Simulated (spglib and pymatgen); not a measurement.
**RbGd$_{2}$CuS$_{4}$ in Cmcm**

Space group Cmcm (No. 63); a = 4.0225 Å, b = 13.9123 Å, c = 13.8611 Å, α = 90.00°, β = 90.00°, γ = 90.00°

| atom | site | symmetry | x | y | z |
|---|---|---|---|---|---|
| Rb | 4c | m2m | 0.0000 | 0.1066 | 0.2500 |
| Gd | 8f | m.. | 0.0000 | 0.3659 | 0.0613 |
| Cu | 4c | m2m | 0.0000 | 0.1655 | 0.7500 |
| S | 4a | 2/m.. | 0.0000 | 0.0000 | 0.0000 |
| S | 8f | m.. | 0.0000 | 0.7408 | 0.1096 |
| S | 4c | m2m | 0.0000 | 0.4234 | 0.2500 |

### Question
How many optical modes are there at Γ, of which symmetry, and which show in IR and Raman spectra?

### Answer
Point group mmm, 16 atoms in the primitive cell, 48 modes. Γ = 7Ag + 5B1g + 2B2g + 7B3g + 3Au + 9B1u + 9B2u + 6B3u. Acoustic: B1u + B2u + B3u. IR active: 8B1u + 8B2u + 5B3u. Raman active: 7Ag + 5B1g + 2B2g + 7B3g. Silent: 3Au. (Labels as in phonopy's character tables, standard setting.)

The structure is the DFT-relaxed one (GGA, GGA+U or r2SCAN) of Materials Project entry mp-12322. By spglib and pymatgen, symprec 0.01 Å.
